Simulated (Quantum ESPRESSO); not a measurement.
Space group P3m1 (No. 156); a = 4.202 Å, b = 4.202 Å, c = 4.848 Å, α = 90.00°, β = 90.00°, γ = 120.00°

```tsv
atom	site	symmetry	x	y	z
H	1a	3m.	0.0000	0.0000	0.9155
Ga	1a	3m.	0.0000	0.0000	0.5558
Ge	1b	3m.	0.3333	0.6667	0.4359
Sr	1c	3m.	0.6667	0.3333	0.9984
```

Cell and atoms were relaxed with PBEsol from Materials Project entry mp-978847, within its symmetry.

What does PBE (stringent potentials; Quantum ESPRESSO, PseudoDojo norm-conserving, 124 Ry, scalar-relativistic) give for the electronic structure near the Fermi level?

The PBE gap is indirect, 0.48 eV, from A to M; the smallest direct gap is 0.51 eV. Spin-orbit splittings are left out.
